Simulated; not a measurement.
Input for TaBr2, SMILES [Br][Ta][Br] (connectivity only; charge and spin as stated), neutral, multiplicity 4, PBE/def2-TZVPD. The structure is a stationary point at B3LYP-D3(BJ)/def2-SVP. The multiplicity is an assumed one; other spin states were not compared. The def2 effective core potentials stand for the cores of Ta; spin–orbit coupling is left out.

Input for the program:
```yaml
crystal:
  periodic: [false, false, false]
  atoms:
    - {symbol: Ta, position_ang: [0.00000000, 0.00000000, 0.00000000]}
    - {symbol: Br, position_ang: [0.00000000, 0.00000000, -2.46682353]}
    - {symbol: Br, position_ang: [0.00000000, 0.00000000, 2.46682353]}
basis:
  gaussian:
    orbitals: def2-TZVPD
hamiltonian:
  xc: {name: PBE}
magnetization: {spin_polarized: true, initial_magnetization: 3}
```

Output:

```
WARN dft: RAYON_NUM_THREADS=2 ignored (pool sized by the plan → 2); use --threads N
Functional definition: PBE
integrals: 0.10 GiB planned
1206 factors; their error is unknown
mean field: 0.73 GiB planned
mean field evaluation 1: about -141624.3965 eV, gradient 1.3e1 eV
mean field evaluation 2: about -141623.3782 eV, gradient 1.7e1 eV
mean field evaluation 4: about -141625.1783 eV, gradient 1.6e0 eV
mean field evaluation 8: about -141625.1734 eV, gradient 3.0e-2 eV
mean field evaluation 16: about -141625.1734 eV, gradient 2.9e-5 eV
mean field evaluation 32: about -141622.7396 eV, gradient 2.1e-2 eV
mean field evaluation 64: about -141625.0742 eV, gradient 9.5e-1 eV
mean field -141625.17337896 eV, -5204.6291246865 hartree, gradient 1.4e-6 eV, S^2 3.769955; 8 other end points of the search recorded, 0 dependent functions left out
reference -141625.17343768 eV, -5204.6291268443 hartree; 43, 40 occupied and 114, 117 virtual orbitals, 1206 factors
Total energy: -141625.17343768 eV, -5204.6291268443 hartree
```

The run converged.
